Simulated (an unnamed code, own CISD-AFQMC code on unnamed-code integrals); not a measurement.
CHNS, SMILES `N=C=S` (charge 0, multiplicity 1).

Cartesian coordinates (Å):
```xyz
4

N     -0.7750    -0.3091    -0.0105
C      0.4005    -0.0691    -0.0022
S      1.9599     0.0938     0.0037
H     -1.5855     0.2844     0.0090
```
Charge 0, spin multiplicity 1.

Frozen-core correlation energies in cc-pVDZ at a geometry from B3LYP-D3(BJ)/def2-TZVP, on an HF energy of -490.42000 Ha (<S^2> = 0.00). Wave-function levels are from the unnamed code, the walk from an own CISD-AFQMC code on the unnamed code integrals (time step 0.005/Ha, trial state from CCSD amplitudes, largest double 0.07).

```csv
level,correlation energy (mHa)
MP2,-418.6
CCSD,-431.1
CCSD(T),-451.5
CCSDT(Q),-454.0
```

What correlation energy does phaseless AFQMC give, and where does it lie among these levels?

-453.4 ± 0.4 mHa (one standard error). AFQMC minus each level: MP2 -34.7 mHa, CCSD -22.2 mHa, CCSD(T) -1.9 mHa, CCSDT(Q) +0.7 mHa.
